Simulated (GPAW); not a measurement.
Input and output of a self-consistent single point for KCl (I4mm, 2 atoms in the cell) (GPAW).

Method of the run: PBE, GPAW PAW datasets PBE (gpaw-data 1.0.1) (plane waves; GPAW).

The change in words: 1 x 1 x 1 supercell, one Cl atom moved by 0.02 angstrom along z. Reference geometry:
```
CELL_PARAMETERS angstrom
      0.00000     3.13557     3.13557
      3.13557     0.00000     3.13557
      3.13557     3.13557     0.00000
ATOMIC_POSITIONS crystal
  K  0.00000 0.00000 0.00000
  Cl 0.50000 0.50000 0.50000
```

Reference input (self-consistent single point, DFT PBE, plane waves, GPAW PAW datasets PBE (gpaw-data 1.0.1)): mode = pw; ecut = 550 eV; xc = PBE; kpts = 6 6 6; mesh shift (steps) = 0 0 0; occupations.name = fermi-dirac; occupations.width = 0.02 eV; nbands = -6; convergence.density = 1e-05 e/electron; convergence.bands = -4; symmetry.symmorphic = false; symmetry.tolerance = 0.0005. This run's input differs from it in these lines:

```diff
@@ -9,3 +9,3 @@
               scaled_positions=[[0.000000, 0.000000, 0.000000],
-                                [0.500000, 0.500000, 0.500000]],
+                                [0.503189, 0.503189, 0.496811]],
               pbc=True)
```

Output (repeated stretches shortened):

```
     iter     time        total  log10-change:
                         energy   eigst   dens
iter:   1 --:--:--    -7.140793   +1.36
iter:   2 --:--:--    -7.105942   +0.39  -1.30
iter:   3 --:--:--    -6.946739   -0.39  -1.33
iter:   4 --:--:--    -6.948681   -1.12  -1.57
iter:   5 --:--:--    -6.974358   -1.44  -1.58
iter:   6 --:--:--    -6.961802   -1.91  -1.99
iter:   7 --:--:--    -6.961612   -2.63  -2.57
iter:   8 --:--:--    -6.961794c  -3.16  -2.87
iter:   9 --:--:--    -6.961796c  -3.66  -3.17
iter:  10 --:--:--    -6.961786c  -3.92  -3.05
iter:  11 --:--:--    -6.961786c  -4.41  -4.00
iter:  12 --:--:--    -6.961786c  -4.88  -4.34
   [... 2 lines left out ...]
iter:  15 --:--:--    -6.961787c  -6.32  -4.35
iter:  16 --:--:--    -6.961787c  -6.79  -4.27
iter:  17 --:--:--    -6.961787c  -7.24  -4.33
iter:  18 --:--:--    -6.961787c  -6.89  -4.34
iter:  19 --:--:--    -6.961787c  -7.53c -4.90
iter:  20 --:--:--    -6.961787c  -8.20c -4.98
iter:  21 --:--:--    -6.961787c  -8.73c -5.03c
Converged after 21 iterations.

Dipole moment: (0.000000, -0.000000, -0.002240) |e|*Ang

Energy contributions relative to reference atoms: (reference = -28937.202614)

Kinetic:         +4.156785
Potential:       -3.391841
External:        +0.000000
XC:              -7.090248
Entropy (-ST):   -0.000000
Local:           -0.636483
SIC:             +0.000000
--------------------------
Free energy:     -6.961787
Extrapolated:    -6.961787

Showing only first 2 kpts
 Kpt  Band  Eigenvalues  Occupancy
  0     6     -0.27123    2.00000
  0     7     -0.27121    2.00000
  0     8      4.95709    0.00000
  0     9      8.09321    0.00000

  1     6     -0.34203    2.00000
  1     7     -0.34191    2.00000
  1     8      5.73170    0.00000
  1     9      7.44481    0.00000

Fermi level: 1.68280

Gap: 5.228 eV
Transition (v -> c):
  (s=0, k=0, n=7, [0.00, 0.00, 0.00]) -> (s=0, k=0, n=8, [0.00, 0.00, 0.00])
No difference between direct/indirect transitions
Energy (eV): -6.961787

Forces in eV/Ang:
  0 K     0.00000    0.00000    0.02781
  1 Cl    0.00000    0.00000   -0.02756

Stress tensor:
    -0.005217     0.000000     0.000000
     0.000000    -0.005217     0.000000
     0.000000     0.000000    -0.005285
Stress (GPa, Voigt): [-0.8358 -0.8358 -0.8468  0.      0.      0.    ]
```

The run converged in 21 iterations. GPAW prints stress with tension positive. Against the reference run the free energy hardly moves (within 1 meV/atom), the pressure stays at 0.84 GPa, the largest force goes from 0.000 to 0.028 eV/Å and the gap on the mesh stays at 5.228 eV.

The starting cell has typed, rounded lattice constants, without a prior relaxation at this level. Its lattice was rescaled by up to half a per cent. For this run, on top of that: 1 x 1 x 1 supercell, one Cl atom moved by 0.02 angstrom along z.
